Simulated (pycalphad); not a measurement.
Computed with pycalphad from the COST 507 light-alloy database (1999), at 1 atm. The database dates from 1999; later assessments differ in places, in temperatures and in the compounds included. Phase fractions are per mole of atoms.

Q: Give the equilibrium state of Al-1.061Li-6.773Cu (wt.%) at 227 °C.

A: fcc, fraction 0.881, with 0.34 Li, 0.05 Cu wt.%; ALCULI_T1, fraction 0.112, with 5.6 Li, 51.1 Cu wt.%; ALCULI_T2, fraction 0.007, with 9.0 Li, 28.4 Cu wt.%.

Q: Give the equilibrium state of Al-1.061Li-6.773Cu (wt.%) at 567 °C.

A: fcc, fraction 0.856, with 0.99 Li, 3.0 Cu wt.%; liquid, fraction 0.144, with 1.5 Li, 26.5 Cu wt.%.

Database names, with the compositions (at.%) that they take in these runs: ALCULI_T1: Al 50 Li 25 Cu 25; ALCULI_T2: Al 57 Li 32 Cu 11.
